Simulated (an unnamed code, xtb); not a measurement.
System: CH$_{3}$Si (charge -1, singlet). It need not be the lowest isomer of its formula. Whether it binds its extra electron was not tested at this geometry. SMILES: [CH-]=[SiH2]
Structure (B3LYP-D3(BJ)/def2-TZVP (unnamed code) minimum search):
```xyz
5

C     -1.2522     0.0856    -0.0446
Si     0.4616     0.0157     0.0153
H     -1.7247    -0.9109    -0.0361
H      1.5021    -1.0964     0.0780
H      1.2737     1.2742     0.0118
```
Charge -1, spin multiplicity 1.

Harmonic wavenumbers from GFN2-xTB (xtb, at its own minimum), cm⁻¹: 478, 549, 635, 875, 952, 1226, 1445, 1661, 2554.

Q: Give the harmonic wavenumbers at B3LYP-D3(BJ)/def2-TZVP (unnamed code, finite differences of forces, unscaled).

A: 365, 515, 754, 800, 953, 1005, 1949, 2120, 2977 cm⁻¹. Zero-point energy 16.4 kcal/mol.

Q: From these and the geometry, give the ideal-gas thermochemistry at 298.15 K and 1 atm (rigid rotor, harmonic oscillator).

A: Point group Cs, rotational symmetry number 1. Rotational constants 134.4, 15.92, 14.23 GHz. S(trans) 37.21, S(rot) 19.90, S(vib) 2.38, S(elec, spin only) 0.00, S 59.5 cal/(mol K). H(298) - H(0) 2.88 kcal/mol; G - E(el) 1.5 kcal/mol.
